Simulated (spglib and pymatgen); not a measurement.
Space group Pnma (No. 62); a = 5.4301 Å, b = 7.3662 Å, c = 5.1458 Å, α = 90.00°, β = 90.00°, γ = 90.00°

```json
[
 {"atom": "Y", "site": "4c", "symmetry": ".m.", "x": "0.4306", "y": "0.2500", "z": "0.4817"},
 {"atom": "Co", "site": "4b", "symmetry": "-1", "x": "0.0000", "y": "0.0000", "z": "0.5000"},
 {"atom": "O", "site": "8d", "symmetry": "1", "x": "0.2005", "y": "0.0494", "z": "0.1941"},
 {"atom": "O", "site": "4c", "symmetry": ".m.", "x": "0.0278", "y": "0.2500", "z": "0.5976"}
]
```

Q: Which lines does a powder of this crystal give with neutron radiation (λ = 1.5401 Å)?

A: Simulated powder pattern, neutron, λ = 1.5401 Å (kinematic, ideal powder, no thermal factors, coherent scattering alone; the 30 strongest lines at most, above 1 %, up to 2θ = 90°):

```
2θ (°)  I/Imax (%)          hkl
------  ----------  -----------
38.68           25        (102)
39.42           25        (211)
40.64           50        (112)
40.67           53        (031)
41.26          100        (220)
42.83           78        (022)
44.09           37        (131)
45.02           34        (221)
46.12           21        (122)
48.70           83        (202)
49.44           59        (040)
50.03           26        (230)
50.35           26        (212)
55.15           56        (311)
60.70           21        (240)
62.01           72        (123)
66.64           24        (331)
71.84           30        (401)
71.93           45        (242)
74.80           33        (332)
75.65           42        (251)
75.93           22        (104)
76.46           27        (152)
77.69           22  (060)+(313)
81.04           19        (124)
83.48           30        (252)
87.32           41        (351)
87.34           25        (134)
87.81           34        (333)
89.41           42        (153)
```

Coordinates from mp-22668 of the Materials Project (computed, not measured). Worked out with spglib and pymatgen to 0.01 Å.
